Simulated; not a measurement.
```cif
data_BiIn
_chemical_formula_sum 'In1 Bi1'
_space_group_name_H-M_alt 'Pm-3m'
_space_group_IT_number 221
_space_group_name_Hall '-P 4 2 3'
_cell_length_a 3.91135
_cell_length_b 3.91135
_cell_length_c 3.91135
_cell_angle_alpha 90.000
_cell_angle_beta 90.000
_cell_angle_gamma 90.000
loop_
_atom_site_label
_atom_site_type_symbol
_atom_site_symmetry_multiplicity
_atom_site_Wyckoff_symbol
_atom_site_fract_x
_atom_site_fract_y
_atom_site_fract_z
_atom_site_occupancy
In1 In 1 a 0.00000 0.00000 0.00000 1
Bi1 Bi 1 b 0.50000 0.50000 0.50000 1
```

**Question.** Decompose the zone-centre vibrations into irreducible representations and say which are IR or Raman active.

**Answer.** Point group m-3m, 2 atoms in the primitive cell, 6 modes. Γ = 2T1u. Acoustic: T1u. IR active: T1u. Raman active: none. Silent: none. (Labels as in phonopy's character tables, standard setting.)

**Question.** Can this crystal be polar, piezoelectric or chiral, and how many independent tensor components has it?

**Answer.** 
```
Item                                                                                   Result
------------------------  -------------------------------------------------------------------
Point group                                                                              m-3m
Centre of inversion                                                                       yes
Chiral (Sohncke) group                                                                     no
Spontaneous polarisation                                                            forbidden
Dielectric tensor                                       1 independent; non-zero ε11, ε22, ε33
Piezoelectric tensor                                                                 all zero
Elastic tensor            3 independent; non-zero C11, C12, C13, C22, C23, C33, C44, C55, C66
```

(Cartesian frame: a along x, b in the xy plane; Voigt indices.)

Relaxed structure: PBE, not spin-polarised, no dispersion term. The cell is a decorated prototype, which may or may not be a known phase. Worked out with spglib and pymatgen to 0.01 Å.
